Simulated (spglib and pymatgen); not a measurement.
**Cs₂TlVF₆ in Fm-3m**

Space group Fm-3m (No. 225); a = b = c = 9.412 Å, α = β = γ = 90.00°

```json
[
 {"atom": "Cs", "site": "8c", "symmetry": "-43m", "x": "0.2500", "y": "0.2500", "z": "0.2500"},
 {"atom": "V", "site": "4a", "symmetry": "m-3m", "x": "0.0000", "y": "0.0000", "z": "0.0000"},
 {"atom": "Tl", "site": "4b", "symmetry": "m-3m", "x": "0.5000", "y": "0.5000", "z": "0.5000"},
 {"atom": "F", "site": "24e", "symmetry": "4m.m", "x": "0.0000", "y": "0.0000", "z": "0.2112"}
]
```

Problem. Generate every atomic position in the conventional cell.

Solution. 40 atoms, in fractional coordinates:

```tsv
atom	x	y	z
Cs	0.2500	0.2500	0.2500
Cs	0.2500	0.2500	0.7500
Cs	0.2500	0.7500	0.2500
Cs	0.2500	0.7500	0.7500
Cs	0.7500	0.2500	0.2500
Cs	0.7500	0.2500	0.7500
Cs	0.7500	0.7500	0.2500
Cs	0.7500	0.7500	0.7500
V	0.0000	0.0000	0.0000
V	0.0000	0.5000	0.5000
V	0.5000	0.0000	0.5000
V	0.5000	0.5000	0.0000
Tl	0.0000	0.0000	0.5000
Tl	0.0000	0.5000	0.0000
Tl	0.5000	0.0000	0.0000
Tl	0.5000	0.5000	0.5000
F	0.0000	0.0000	0.2112
F	0.0000	0.0000	0.7888
F	0.0000	0.2112	0.0000
F	0.0000	0.2888	0.5000
F	0.0000	0.5000	0.2888
F	0.0000	0.5000	0.7112
F	0.0000	0.7112	0.5000
F	0.0000	0.7888	0.0000
F	0.2112	0.0000	0.0000
F	0.2112	0.5000	0.5000
F	0.2888	0.0000	0.5000
F	0.2888	0.5000	0.0000
F	0.5000	0.0000	0.2888
F	0.5000	0.0000	0.7112
F	0.5000	0.2112	0.5000
F	0.5000	0.2888	0.0000
F	0.5000	0.5000	0.2112
F	0.5000	0.5000	0.7888
F	0.5000	0.7112	0.0000
F	0.5000	0.7888	0.5000
F	0.7112	0.0000	0.5000
F	0.7112	0.5000	0.0000
F	0.7888	0.0000	0.0000
F	0.7888	0.5000	0.5000
```

Structure: Materials Project mp-557533, relaxed with DFT. By spglib and pymatgen, symprec 0.01 Å.
